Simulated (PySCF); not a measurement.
Gas-phase reaction: 2 C3H6 (cyclic) + 4 CH2FCF3 ⇌ 3 C2F4 + 4 C2H5F

Method: PySCF energies (xtb for GFN2) plus ideal-gas RRHO corrections (1 bar). † marks an energy on the PBE0/def2-TZVP geometry and frequencies; other levels use their own. All species are closed-shell singlets. The harmonic model lacks anharmonicity and excited electronic states, which grow with temperature; levels with a mode under 35 cm⁻¹ are left out. Internal rotation in CH2FCF3, C2H5F is treated as a harmonic vibration of one conformer, which makes the entropy rough.

```csv
level,"ΔE electronic, kJ","ΔH°(298 K), kJ","ΔS°(298 K), J/K","ΔG°(600 K), kJ"
GFN2-xTB,256,252,208,127
PBE0/def2-QZVP†,410,399,212,271
PBE0/def2-SVP†,461,450,212,322
LDA/def2-TZVP†,429,418,212,290
ωB97M-V/def2-TZVP†,433,422,212,293
```
ΔH° is lowest at GFN2-xTB and highest at PBE0/def2-SVP†. No reference value is set beside these.
